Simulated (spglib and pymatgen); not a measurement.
# EuMgSi in Pnma

Space group Pnma (No. 62); a = 7.596 Å, b = 4.505 Å, c = 8.372 Å, α = 90.00°, β = 90.00°, γ = 90.00°

| atom | site | symmetry | x | y | z |
|---|---|---|---|---|---|
| Eu | 4c | .m. | 0.0160 | 0.2500 | 0.3166 |
| Mg | 4c | .m. | 0.1447 | 0.2500 | 0.9357 |
| Si | 4c | .m. | 0.2230 | 0.7500 | 0.1106 |

In the conventional cell, repeated periodically, the Mg atom at (0.1447, 0.2500, 0.9357) of the first cell is removed; no atom relaxes.

**Question.** What space group results, and how do the sites split?

**Answer.** Monoclinic, point group m (order 2, from 8), Pearson symbol mP11. Geometry alone; nothing is said of energy. Sites in one of the equivalent settings:

Space group Pm (No. 6); a = 7.596 Å, b = 4.505 Å, c = 8.372 Å, α = 90.00°, β = 90.00°, γ = 90.00°

| atom | site | symmetry | x | y | z |
|---|---|---|---|---|---|
| Eu | 1a | m | 0.5160 | 0.0000 | 0.1834 |
| Eu | 1b | m | 0.4840 | 0.5000 | 0.8166 |
| Eu | 1b | m | 0.9840 | 0.5000 | 0.6834 |
| Eu | 1a | m | 0.0160 | 0.0000 | 0.3166 |
| Mg | 1a | m | 0.6447 | 0.0000 | 0.5643 |
| Mg | 1b | m | 0.3553 | 0.5000 | 0.4357 |
| Mg | 1b | m | 0.8553 | 0.5000 | 0.0642 |
| Si | 1a | m | 0.7770 | 0.0000 | 0.8894 |
| Si | 1b | m | 0.2230 | 0.5000 | 0.1106 |
| Si | 1b | m | 0.7230 | 0.5000 | 0.3894 |
| Si | 1a | m | 0.2770 | 0.0000 | 0.6106 |

Coordinates from mp-1102652 of the Materials Project (computed, not measured). Analysis: spglib and pymatgen, 0.01 Å.
